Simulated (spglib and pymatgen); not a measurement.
Space group Pnma (No. 62); a = 5.3053 Å, b = 7.4456 Å, c = 5.2427 Å, α = 90.00°, β = 90.00°, γ = 90.00°

```json
[
 {"atom": "Gd", "site": "4c", "symmetry": ".m.", "x": "0.0398", "y": "0.7500", "z": "0.4913"},
 {"atom": "Al", "site": "4a", "symmetry": "-1", "x": "0.0000", "y": "0.0000", "z": "0.0000"},
 {"atom": "O", "site": "8d", "symmetry": "1", "x": "0.2143", "y": "0.0387", "z": "0.7150"},
 {"atom": "O", "site": "4c", "symmetry": ".m.", "x": "0.0147", "y": "0.2500", "z": "0.0726"}
]
```

Q: Do the factor-group analysis of the Γ-point phonons.

A: Point group mmm, 20 atoms in the primitive cell, 60 modes. Γ = 7Ag + 5B1g + 7B2g + 5B3g + 8Au + 10B1u + 8B2u + 10B3u. Acoustic: B1u + B2u + B3u. IR active: 9B1u + 7B2u + 9B3u. Raman active: 7Ag + 5B1g + 7B2g + 5B3g. Silent: 8Au. (Labels as in phonopy's character tables, standard setting.)

Q: State what symmetry allows for the dielectric, piezoelectric and elastic tensors.

A: 
| Quantity | Result |
|---|---|
| Point group | mmm |
| Centre of inversion | yes |
| Chiral (Sohncke) group | no |
| Spontaneous polarisation | forbidden |
| Dielectric tensor | 3 independent; non-zero ε11, ε22, ε33 |
| Piezoelectric tensor | all zero |
| Elastic tensor | 9 independent; non-zero C11, C12, C13, C22, C23, C33, C44, C55, C66 |

(Cartesian frame: a along x, b in the xy plane; Voigt indices.)

The structure is the DFT-relaxed one (GGA, GGA+U or r2SCAN) of Materials Project entry mp-5223. By spglib and pymatgen, symprec 0.01 Å.
